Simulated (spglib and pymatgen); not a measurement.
Space group I4/mmm (No. 139); a = b = 4.031 Å, c = 15.388 Å, α = β = γ = 90.00°

```json
[
 {"atom": "Tb", "site": "4e", "symmetry": "4mm", "x": "0.0000", "y": "0.0000", "z": "0.3253"},
 {"atom": "Ti", "site": "4c", "symmetry": "mmm.", "x": "0.0000", "y": "0.5000", "z": "0.0000"},
 {"atom": "Ge", "site": "4e", "symmetry": "4mm", "x": "0.0000", "y": "0.0000", "z": "0.1228"}
]
```

Task: Generate every atomic position in the conventional cell.

Result: 12 atoms, in fractional coordinates:

| atom | x | y | z |
|---|---|---|---|
| Tb | 0.0000 | 0.0000 | 0.3253 |
| Tb | 0.0000 | 0.0000 | 0.6747 |
| Tb | 0.5000 | 0.5000 | 0.1747 |
| Tb | 0.5000 | 0.5000 | 0.8253 |
| Ti | 0.0000 | 0.5000 | 0.0000 |
| Ti | 0.0000 | 0.5000 | 0.5000 |
| Ti | 0.5000 | 0.0000 | 0.0000 |
| Ti | 0.5000 | 0.0000 | 0.5000 |
| Ge | 0.0000 | 0.0000 | 0.1228 |
| Ge | 0.0000 | 0.0000 | 0.8772 |
| Ge | 0.5000 | 0.5000 | 0.3772 |
| Ge | 0.5000 | 0.5000 | 0.6228 |

Coordinates from mp-10078 of the Materials Project (computed, not measured). (spglib and pymatgen; tolerance 0.01 Å.)
